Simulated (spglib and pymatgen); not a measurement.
## LiMg in R-3m

Space group R-3m, hexagonal axes (No. 166); a = 3.0915 Å, b = 3.0915 Å, c = 15.2432 Å, α = 90.00°, β = 90.00°, γ = 120.00°

| atom | site | symmetry | x | y | z |
|---|---|---|---|---|---|
| Li | 3a | -3m | 0.0000 | 0.0000 | 0.0000 |
| Mg | 3b | -3m | 0.0000 | 0.0000 | 0.5000 |

Question: Decompose the zone-centre vibrations into irreducible representations and say which are IR or Raman active.

Answer: Point group -3m, 2 atoms in the primitive cell, 6 modes. Γ = 2A2u + 2Eu. Acoustic: A2u + Eu. IR active: A2u + Eu. Raman active: none. Silent: none. (Labels as in phonopy's character tables, standard setting.)

Coordinates from mp-1094578 of the Materials Project (computed, not measured). By spglib and pymatgen, symprec 0.01 Å.
